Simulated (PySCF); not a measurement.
C4H7BO, SMILES CC1CB(C=1)O.

The structure is a stationary point at PBE0-D3(BJ)/def2-SVP. The structure was generated by enumeration, and PubChem lists no compound with its InChIKey, so it may never have been made. The values are those of a single conformer.

Two levels are set side by side: TDDFT-PBE/def2-SVPD (PySCF) and TDDFT-ωB97X/def2-SVPD (PySCF). Vertical, same geometry. The lowest singlet is HOMO−1→LUMO 99 % with PBE and HOMO−1→LUMO 96 % with the other functional; states are paired by order. Differences are taken from unrounded values.

```tsv
quantity	TDDFT-ωB97X	TDDFT-PBE	TDDFT-PBE minus TDDFT-ωB97X
lowest singlet excitation (eV)	6.24	5.34	-0.89
lowest triplet excitation (TDA) (eV)	4.15	4.06	-0.09
first bright state (f over 0.05) (eV)	6.25	5.74	-0.51
its oscillator strength	0.22	0.14	-0.07
```

A lower first singlet is the usual sign of a functional without exact exchange. Differences between two approximate levels are no errors against the true value.

Rough cost on one machine, each run with all the roots and properties that it gave: TDDFT-ωB97X against TDDFT-PBE about 10 times.
